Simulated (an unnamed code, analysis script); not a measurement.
**NiO: exchange couplings from spin spirals, by hand**

Spin spirals of NiO were computed at several wavevectors. Derive the leading couplings by hand from a few of them, and predict one that is withheld.

Calculated with the unnamed code; PBEsol with U = 6 eV on Ni d (ortho-atomic projectors), PAW set soft_1.

Experimental background.

For NiO, rock salt (literature value), “On the Elastic Anisotropy of the Entropy-Stabilized Oxide (Mg, Co, Ni, Cu, Zn)O” (2020, arxiv:2004.06613) quotes earlier work: ordering temperature (Neel temperature) 525 K [literature value quoted in the paper's theory part].

### Step 1. Starting point

Symmetry: Fm-3m, No. 225, cubic system. Conventional cell: a = 4.172 Å, b = 4.172 Å, c = 4.172 Å, α = 90.00°, β = 90.00°, γ = 90.00°. Nearest to Ni lie 6 O at 2.09 Å. O has 6 Ni at 2.09 Å nearest. Farther neighbours and most contacts between anions are not listed.

Coordinates:

```cif
data_structure
_symmetry_space_group_name_H-M 'P 1'
_symmetry_Int_Tables_number 1
_cell_length_a 2.9499
_cell_length_b 2.9499
_cell_length_c 2.9499
_cell_angle_alpha 60.000
_cell_angle_beta 60.000
_cell_angle_gamma 60.000
_cell_volume 18.15
loop_
_atom_site_label
_atom_site_type_symbol
_atom_site_fract_x
_atom_site_fract_y
_atom_site_fract_z
_atom_site_occupancy
Ni1 Ni 0.00000 0.00000 0.00000 1
O2 O 0.50000 0.50000 0.50000 1
```

### Step 2. One of the runs

The input, input.yaml:

```yaml
crystal:
  lattice:
    - [0.0, 2.0859016414, 2.0859016414]
    - [2.0859016414, 0.0, 2.0859016414]
    - [2.0859016414, 2.0859016414, 0.0]
  atoms:
    - { symbol: Ni, position: [0.0, 0.0, 0.0], spin: 1.7, spin_axis: [1.0, 0.0, 0.0] }
    - { symbol: O, position: [0.5, 0.5, 0.5] }
kpoints:
  mp_grid: { grid: [12, 12, 12] }
hamiltonian:
  xc: pbesol
  hubbard:
    projectors: ortho-atomic
    sites: [{ species: Ni, l: d, u_eff: 6.0 }]
  pseudopotentials: { kind: paw, paw: { folder: soft_1 }, xc_functional: pbe }
scf:
  occupations: { method: fermi_dirac, width: 0.05 }
  max_iter: 120
  convergence: { dr2_threshold: 1.0e-08 }
basis:
  ecutwfc: 420.0
magnetization:
  noncollinear: true
  spin_spiral: { q: [0.66666667, 0.33333333, 0.66666667] }
checkpoint:
  read: start
```

Launch:

```bash
> dft run input.yaml --threads 1 --pin off --max-ram 2816MiB --backend cpu --events-out ev --progress --plain --runs-dir out
```

Numbers of over 12 decimals in the logs are rounded to 6 here.

The program printed:

```text
[...]
E_vhub       = -23.122951  (the Hubbard potential's part of the band-sum identity)
  E_paw        = -1778.562431  (= ΣΔE_a)
  E_vpaw       = -637.491638  (= ΣTr[D̂ρ^β])
  E_aug_tail   = 0.001806  (compensation charges beyond the density's cutoff)
  E_ewald      = -3254.798910
  E_core_change = 0.232577  (= ΣΔE_core)
  E_smearing   = -0.000000  (= −TS)
  E_closure    = 0.000000  (closes the sum)
  Σ components = -6363.201333   (vs F -6363.201333, Δ=0.00e0)
[key lines of the parts left out:]
SCF converged after 9 iterations
Magnetization: |M| = 1.5448 μB,  M = (+1.5448, +0.0000, +0.0000) μB
Free energy (F): -6363.201333 eV
Fermi energy:    14.553648 eV
```

It took 8.2 min on 1 thread of Arm Neoverse V1, shared host; peak memory 2.6 GiB.

### Step 3. The energies

All runs are this input with another q; energies count from q = 0, for the one Ni atom of the cell, with the moments at 90° to the axis. The moment in the atom's sphere stays within 5 % of 1.70 μB.

| q (reciprocal lattice) | E(q) − E(0) (meV) |
| --- | --- |
| (0.167, 0, 0.167) | -33.05 |
| (0.333, 0, 0.333) | ? |
| (0.5, 0, 0.5) | 13.31 |
| (0.667, 0.333, 0.667) | -57.61 |
| (0.333, 0.333, 0.5) | -90.77 |
| (0.167, 0.167, 0.333) | -63.86 |
| (0.333, 0.333, 0.333) | -91.96 |
| (0.5, 0.5, 0.5) | -118.27 |

Wanted: the energy at q = (0.333, 0, 0.333).

### Step 4. The model

With E = −Σ J_ij e_i·e_j over ordered pairs of unit vectors, a spiral of cone angle θ has e_i·e_j = cos²θ + sin²θ cos(2π q·n) for atoms a lattice vector n apart. So E(q) − E(0) = sin²θ Σ_shells J_s c_s(q), with c_s(q) = Σ_n [1 − cos(2π q·n)] over the vectors of shell s; here sin²θ = 1.

The nearest 2 shells of Ni: 12 atoms at 2.95 Å and 6 atoms at 4.17 Å.

| q | c_1 | c_2 |
| --- | --- | --- |
| (0.167, 0, 0.167) | 4 | 3 |
| (0.333, 0, 0.333) | 12 | 3 |
| (0.5, 0, 0.5) | 16 | 0 |
| (0.667, 0.333, 0.667) | 15 | 6 |
| (0.333, 0.333, 0.5) | 12 | 9 |
| (0.167, 0.167, 0.333) | 7 | 6 |
| (0.333, 0.333, 0.333) | 9 | 9 |
| (0.5, 0.5, 0.5) | 12 | 12 |

### Step 5. Solving for the couplings

2 wavevectors fix 2 couplings:

- 16 J_1 + 0 J_2 = 13.31 meV, at q = (0.5, 0, 0.5)
- 9 J_1 + 9 J_2 = -91.96 meV, at q = (0.333, 0.333, 0.333)

The solution is J_1 = 0.832 meV and J_2 = -11.0 meV. The other points test it:

| q | from the model (meV) | computed (meV) |
| --- | --- | --- |
| (0.167, 0, 0.167) | -29.82 | -33.05 |
| (0.667, 0.333, 0.667) | -53.82 | -57.61 |
| (0.333, 0.333, 0.5) | -89.46 | -90.77 |
| (0.167, 0.167, 0.333) | -60.47 | -63.86 |
| (0.5, 0.5, 0.5) | -122.61 | -118.27 |

At the withheld point, 12 × (0.832) + 3 × (-11.0) = -23.2 meV.

### Step 6. An ordering temperature

In mean field, classical unit spins order at k_BT = (2/3) J(q*), where J(q) = J(0) − Σ J_s c_s(q) and q* makes it largest. Here J(0) = 12 × (0.832) + 6 × (-11.0) = -56.3 meV. On a grid of twelfths the sum Σ J_s c_s is lowest, -123 meV, at q* = (0, 0, 0.5) (or a point equivalent to it), so J(q*) = 66.30 meV. T = 2 × 66.30 / (3 × 0.08617) = 513 K.

### Step 7. What came out

```json
{"predicted at the withheld point": "-23.2 meV", "computed there": "-25.9 meV", "J_1": "0.832 meV", "J_2": "-11.0 meV", "mean-field temperature by hand": "513 K"}
```

The model predicts -23.2 meV at the withheld point, and the run gave -25.9 meV, a miss of 2.1 % of the energy range. The points that fix the couplings were chosen among well-conditioned sets, weighing the miss at the visible test points against simple coefficients; there 2 shells miss by up to 4.3 meV, 3.3 % of the range. A least-squares fit of 6 shells to the points with a result, r.m.s. miss 0.039 meV, gives J_1 = 0.793 and J_2 = -10.7 meV and 461 K. Mean field leaves out fluctuations and runs high. No spin–orbit coupling is included.

Calculation against experiment:

```
                quantity  measured  mean field, by hand
ordering temperature (K)       525         513 (-2.3 %)
```

Measured values from arxiv:2004.06613 (2020).

How well it matches: The ordering temperature is off by -2.3 %: good agreement. Mean-field temperatures run high for given couplings and spin length. No cell relaxation is part of this session.

[Logs and program files are shortened in this print: banners, set-up blocks, solver, clock and traceback lines can be left out without a mark of their own.]

[Logs are printed without paths, hosts, clocks, repeated set-up lines and the standing remarks that a program may print on its own settings, such as how far it seeks lower states.]

[Hosts, paths, dates, database ids (printed as entryN), source tags and the programs' standing remarks are cut or masked in the printed files.]
